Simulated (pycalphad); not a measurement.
Source of the numbers: pycalphad with the COST 507 light-alloy database (1999); pressure 1 atm. These are 1990s assessments: newer ones move some temperatures and phases. Kinetics are ignored, which matters at the lower temperatures.

Question: How does the equilibrium phase assembly of Ti-54.6Ta (at.%) change on cooling from 3227 °C to 227 °C?

Answer: 
```tsv
T (°C)	phases above	phases below
2314.9	liquid	bcc + liquid
2107.8	bcc + liquid	bcc
588.8	bcc	bcc + hcp
```
Changes were sought between steps of 75 K, so a narrower field can be missed.
